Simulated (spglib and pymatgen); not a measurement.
```cif
data_Bi12Tm20
_chemical_formula_sum 'Tm20 Bi12'
_space_group_name_H-M_alt 'Pnma'
_space_group_IT_number 62
_space_group_name_Hall '-P 2ac 2n'
_cell_length_a 8.12700
_cell_length_b 9.34585
_cell_length_c 11.84830
_cell_angle_alpha 90.000
_cell_angle_beta 90.000
_cell_angle_gamma 90.000
loop_
_atom_site_label
_atom_site_type_symbol
_atom_site_symmetry_multiplicity
_atom_site_Wyckoff_symbol
_atom_site_fract_x
_atom_site_fract_y
_atom_site_fract_z
_atom_site_occupancy
Tm1 Tm 4 c 0.02387 0.25000 0.51125 1
Tm2 Tm 4 c 0.35586 0.25000 0.28406 1
Tm3 Tm 4 c 0.18611 0.25000 0.78315 1
Tm4 Tm 8 d 0.19332 0.06587 0.05960 1
Bi1 Bi 4 c 0.09430 0.75000 0.04208 1
Bi2 Bi 8 d 0.06605 0.00398 0.32589 1
```

Problem. How many optical modes are there at Γ, of which symmetry, and which show in IR and Raman spectra?

Solution. Point group mmm, 32 atoms in the primitive cell, 96 modes. Γ = 14Ag + 10B1g + 14B2g + 10B3g + 10Au + 14B1u + 10B2u + 14B3u. Acoustic: B1u + B2u + B3u. IR active: 13B1u + 9B2u + 13B3u. Raman active: 14Ag + 10B1g + 14B2g + 10B3g. Silent: 10Au. (Labels as in phonopy's character tables, standard setting.)

Problem. Which tensor components does the point group allow?

Solution. 
| Quantity | Result |
|---|---|
| Point group | mmm |
| Centre of inversion | yes |
| Chiral (Sohncke) group | no |
| Spontaneous polarisation | forbidden |
| Dielectric tensor | 3 independent; non-zero ε11, ε22, ε33 |
| Piezoelectric tensor | all zero |
| Elastic tensor | 9 independent; non-zero C11, C12, C13, C22, C23, C33, C44, C55, C66 |

(Cartesian frame: a along x, b in the xy plane; Voigt indices.)

The structure is the DFT-relaxed one (GGA, GGA+U or r2SCAN) of Materials Project entry mp-1208046. Worked out with spglib and pymatgen to 0.01 Å.
